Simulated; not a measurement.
Some atoms of an NVE trajectory of composition SiGe3, cell Si16Ge48, first heated far above this temperature, then brought to it, at a temperature that wasn't checked against the liquidus, so perhaps supercooled [in the run: it was liquid; mean temperature 1179 K (target 1220 K); density 4.63 g/cm³]; time step 2.0 fs, velocity Verlet. The numbers are results of PBE (plane waves, PAW), not measurements. On the run's last frame a denser k-mesh moved the forces by 0.105 eV/Å rms, the static pressure by 0.10 GPa and the free energy by 11 meV/atom, which is about how far such values are converged.

| atom | mass (u) | x y z (Å) | v (Å/fs) | F (eV/Å) |
|---|---|---|---|---|
| Si2 | 28.085 | 2.08836 4.89877 6.03681 | 0.002188 -0.007980 0.005585 | -0.0427 0.2158 0.5081 |
| Si7 | 28.085 | 4.99351 3.16610 -3.51652 | -0.001757 -0.001461 -0.007266 | 0.0052 -0.4603 0.0745 |
| Ge19 | 72.630 | 9.00841 11.21605 2.97976 | 0.003033 -0.001112 -0.004600 | -0.0111 0.2942 -0.1238 |
| Ge36 | 72.630 | 0.35951 3.40486 2.89165 | -0.004736 0.003240 -0.002731 | 0.0442 0.6408 1.1382 |

Give their positions one step later.

x' = x + vΔt + FΔt²/(2m), with 1 eV/(Å·u) = 0.0096485 Å/fs².
| atom | x' y' z' (Å) |
|---|---|
| Si2 | 2.09270 4.88296 6.04833 |
| Si7 | 4.99000 3.16286 -3.53100 |
| Ge19 | 9.01447 11.21390 2.97053 |
| Ge36 | 0.35005 3.41151 2.88649 |
